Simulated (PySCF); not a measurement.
Gas-phase reaction: Ge2H6 + N2H2 ⇌ 2 GeH4 + 2 N

Method: PySCF energies plus ideal-gas RRHO corrections (1 bar). † marks an energy on the PBE0/def2-TZVP geometry and frequencies; other levels use their own. MP2 and CCSD(T) freeze the core. Open shells (unrestricted): N (multiplicity 4); the rest are closed-shell singlets. Ge: all electrons, no relativistic terms. MP2 isn't extrapolated to the basis-set limit. CCSD(T) isn't extrapolated to the basis-set limit.

| level | ΔH°(298 K), kJ |
|---|---|
| CCSD(T)/def2-SVP† | 647 |
| M06-2X/def2-TZVP† | 755 |
| MP2/def2-TZVPP† | (withheld) |
| PBE/def2-TZVP† | 852 |
| PBE0/def2-QZVP† | 776 |
| PBE0/def2-SVP† | 771 |
| PBE0/def2-TZVP | (withheld) |
| r2SCAN/def2-TZVP† | (withheld) |
| LDA/def2-TZVP† | (withheld) |
| ωB97M-V/def2-TZVP† | 771 |
| ωB97X-V/def2-TZVP† | 774 |

### Question
Some entries are withheld; supply them.

### Answer

- MP2/def2-TZVPP†, ΔH°(298 K), kJ: 743
- PBE0/def2-TZVP, ΔH°(298 K), kJ: 772
- r2SCAN/def2-TZVP†, ΔH°(298 K), kJ: 740
- LDA/def2-TZVP†, ΔH°(298 K), kJ: 993
